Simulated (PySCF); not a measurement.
Be3. Atoms are numbered in the order given.

```xyz
3

Be    -1.2663     0.0000     0.0000
Be     0.6331    -1.0966     0.0000
Be     0.6331     1.0966     0.0000
```

The structure is a stationary point at PBE-D3(BJ)/def2-TZVPD.

All values below come from PBE-D3(BJ)/def2-TZVPD (PySCF).

No scaling factor is applied to the harmonic values.

Modes within 1.5 cm⁻¹ of each other (mostly degenerate sets) share a row, with their intensities summed.

Computed vibrational spectrum:
| mode | ν (cm⁻¹) | IR (km/mol) | moving atoms (share of kinetic energy) |
|---|---|---|---|
| 1–2 | 453 | 2.9 | Be 100 % |
| 3 | 515 | 0.0 | Be 100 % |
